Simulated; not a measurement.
Worked sum: energy of one form of YN over another

Subject: the energy of one form of YN over another. The value is E(A) − E(B), in meV per atom.

A: YN (CsCl type, Pm-3m), 2 atoms in the cell; this is a structure built by hand that this text hasn't matched to a measured one; metallic (partly filled levels) with PBE.
```
CELL_PARAMETERS angstrom
      2.99597     0.00000     0.00000
      0.00000     2.99597     0.00000
      0.00000     0.00000     2.99597
ATOMIC_POSITIONS crystal
  Y  0.00000 0.00000 0.00000
  N  0.50000 0.50000 0.50000
```

B: YN (rock salt, Fm-3m), 2 atoms in the cell. Conventional cell: a = b = c = 4.9057 Å, α = β = γ = 90.00°.

Setting: static, neutral cells (PAW) whose structures rest at the PBE level. The program runs with its default PAW set. A dispersion term (D3(BJ), or D4 for r2SCAN) was computed beside these levels and is taken off wherever the name lacks it. No phonons were computed, so the higher form may be unstable once its symmetry is let go.

Total energies of the cells in eV, at zero smearing width. They compare only within one column; the weights balance every element.

| cell | atoms | weight | PBE |
|---|---|---|---|
| A: YN (CsCl type) | 2 | +1 | -4234.21431 |
| B: YN (rock salt) | 2 | −1 | -4236.08093 |

PBE: (-4234.21431) − (-4236.08093) = 1.867 eV; dividing by 2 atoms gives 933 meV/atom.

What follows from the PBE value: Against the thermal energy at 300 K, k_BT = 25.9 meV, the difference of 933.3 meV per atom is 36 k_BT. To turn the order at 1000 K, where k_BT = 86.2 meV, the higher one would need 11 k_B per atom more entropy.
